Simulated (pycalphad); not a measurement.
# Phase fractions of Mg-11.22Zn-1.468Cu (wt.%)

CALPHAD calculation (pycalphad, COST 507 light-alloy database (1999)), 1 atm. These are 1990s assessments: newer ones move some temperatures and phases. Phase fractions are per mole of atoms.

| T (K) | liquid | hcp | LAVES_C15 | LAVES_C36 | MGZN |
|---|---|---|---|---|---|
| 890 | 1.000 | - | - | - | - |
| 850 | 0.552 | 0.448 | - | - | - |
| 810 | 0.341 | 0.659 | - | - | - |
| 770 | 0.240 | 0.760 | - | - | - |
| 730 | 0.181 | 0.819 | - | - | - |
| 690 | 0.105 | 0.883 | 0.012 | - | - |
| 650 | - | 0.957 | - | 0.043 | - |
| 610 | - | 0.954 | - | 0.046 | - |
| 570 | - | 0.946 | - | 0.044 | 0.009 |
| 530 | - | 0.935 | - | 0.032 | 0.032 |
| 490 | - | 0.926 | - | 0.023 | 0.052 |
| 450 | - | 0.918 | - | 0.015 | 0.067 |
| 410 | - | 0.912 | - | 0.008 | 0.080 |
| 370 | - | 0.907 | - | 0.003 | 0.089 |

Database names, with the compositions (at.%) that they take in these runs: LAVES_C15: Zn 44 Mg 34 Cu 23; LAVES_C36: Zn 51-54 Mg 33 Cu 13-16; MGZN: Mg 48 Zn 46 Cu 6.
